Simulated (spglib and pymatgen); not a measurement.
EuSi$_{2}$Pt structure problem

Consider the following.

```yaml
crystal:
  lattice:
    - [2.16430, -8.49884, 0.00000]
    - [2.16430, 8.49884, 0.00000]
    - [0.00000, 0.00000, 4.17831]
  atoms:
    - { symbol: Eu, position: [0.10496, 0.89504, 0.25000] }
    - { symbol: Eu, position: [0.89504, 0.10496, 0.75000] }
    - { symbol: Si, position: [0.75117, 0.24883, 0.25000] }
    - { symbol: Si, position: [0.24883, 0.75117, 0.75000] }
    - { symbol: Si, position: [0.46218, 0.53782, 0.25000] }
    - { symbol: Si, position: [0.53782, 0.46218, 0.75000] }
    - { symbol: Pt, position: [0.32070, 0.67930, 0.25000] }
    - { symbol: Pt, position: [0.67930, 0.32070, 0.75000] }
```

Q: What is the symmetry of this crystal? Give space group, standard cell and sites.

A: Orthorhombic, point group mmm, Pearson symbol oS16; the primitive cell holds 8 atoms. Sites, in one of the equivalent choices of origin:

Space group Cmcm (No. 63); a = 4.3286 Å, b = 16.9977 Å, c = 4.1783 Å, α = 90.00°, β = 90.00°, γ = 90.00°

```tsv
atom	site	symmetry	x	y	z
Eu	4c	m2m	0.0000	0.1050	0.2500
Si	4c	m2m	0.0000	0.2488	0.7500
Si	4c	m2m	0.0000	0.4622	0.2500
Pt	4c	m2m	0.0000	0.3207	0.2500
```

Structure: Materials Project mp-1212688, relaxed with DFT. Worked out with spglib and pymatgen to 0.01 Å.
